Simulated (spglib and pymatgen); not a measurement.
Total pair distribution g(r) of the ideal crystal, all pairs weighted alike, broadened by a Gaussian of σ = 0.08 Å:

```
r (Å) | g(r)
      2.2 |  0.00
      2.3 | # 0.10
      2.4 | ######### 1.31
      2.5 | ########################## 3.67
      2.6 | ############### 2.16
      2.7 | ## 0.27
      2.8 |  0.01
      2.9 |  0.00
      3.0 |  0.01
      3.1 | ## 0.22
      3.2 | ####### 0.97
      3.3 | ######### 1.25
      3.4 | ############ 1.72
      3.5 | ########################### 3.86
      3.6 | ############################## 4.24
      3.7 | ########## 1.42
      3.8 | #### 0.50
      3.9 | #### 0.57
      4.0 | ### 0.41
      4.1 | # 0.19
      4.2 | ##### 0.65
      4.3 | ########## 1.37
      4.4 | ######### 1.25
      4.5 | #### 0.50
      4.6 | ### 0.38
      4.7 | ## 0.25
      4.8 | # 0.10
      4.9 | #### 0.57
      5.0 | ########## 1.34
      5.1 | ###### 0.79
      5.2 | ### 0.38
      5.3 | ####### 1.02
      5.4 | ########### 1.59
      5.5 | ######## 1.12
      5.6 | #### 0.59
      5.7 | ####### 0.97
      5.8 | ############## 1.93
      5.9 | ############# 1.87
      6.0 | ########### 1.61
```

Q: To which candidate does the pair distribution belong?
A) Tl6SCl4, P4/mnc (No. 128), a = b = 8.5128 Å, c = 9.2712 Å, α = β = γ = 90.00°
B) Tl3CoCl5, I4/mcm (No. 140), a = b = 8.3988 Å, c = 14.4174 Å, α = β = γ = 90.00°
C) MnTlI3, Pnma (No. 62), a = 10.2400 Å, b = 4.3229 Å, c = 16.4310 Å, α = β = γ = 90.00°
D) MnTlCl3, Pnma (No. 62), a = 7.0443 Å, b = 10.0423 Å, c = 7.0612 Å, α = β = γ = 90.00°

A: D, MnTlCl3, Pnma (No. 62), a = 7.0443 Å, b = 10.0423 Å, c = 7.0612 Å, α = β = γ = 90.00°

Other candidates: Tl3CoCl5, DFT-relaxed, Materials Project mp-27333; Tl6SCl4, DFT-relaxed, Materials Project mp-28242; MnTlI3, DFT-relaxed, Materials Project mp-23443.

Structure: Materials Project mp-30528, relaxed with DFT. (spglib and pymatgen; tolerance 0.01 Å.)
